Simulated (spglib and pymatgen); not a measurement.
## Eu(BC)2 in P4₂/mmc

```cif
data_C4B4Eu2
_chemical_formula_sum 'Eu2 B4 C4'
_space_group_name_H-M_alt 'P42/mmc'
_space_group_IT_number 131
_space_group_name_Hall '-P 4c 2'
_cell_length_a 3.81865
_cell_length_b 3.81865
_cell_length_c 7.83651
_cell_angle_alpha 90.000
_cell_angle_beta 90.000
_cell_angle_gamma 90.000
loop_
_atom_site_label
_atom_site_type_symbol
_atom_site_symmetry_multiplicity
_atom_site_Wyckoff_symbol
_atom_site_fract_x
_atom_site_fract_y
_atom_site_fract_z
_atom_site_occupancy
Eu1 Eu 2 e 0.00000 0.00000 0.25000 1
B1 B 4 m 0.50000 0.21897 0.50000 1
C1 C 4 k 0.18459 0.50000 0.50000 1
```

Question: Do the factor-group analysis of the Γ-point phonons.

Answer: Point group 4/mmm, 10 atoms in the primitive cell, 30 modes. Γ = 2A1g + 2A2g + 3B1g + 2B2g + 3Eg + 3A2u + 2B2u + 5Eu. Acoustic: A2u + Eu. IR active: 2A2u + 4Eu. Raman active: 2A1g + 3B1g + 2B2g + 3Eg. Silent: 2A2g + 2B2u. (Labels as in phonopy's character tables, standard setting.)

Question: Which tensor components does the point group allow?

Answer: 
| Quantity | Result |
|---|---|
| Point group | 4/mmm |
| Centre of inversion | yes |
| Chiral (Sohncke) group | no |
| Spontaneous polarisation | forbidden |
| Dielectric tensor | 2 independent; non-zero ε11, ε22, ε33 |
| Piezoelectric tensor | all zero |
| Elastic tensor | 6 independent; non-zero C11, C12, C13, C22, C23, C33, C44, C55, C66 |

(Cartesian frame: a along x, b in the xy plane; Voigt indices.)

The structure is the DFT-relaxed one (GGA, GGA+U or r2SCAN) of Materials Project entry mp-1079886. (spglib and pymatgen; tolerance 0.01 Å.)
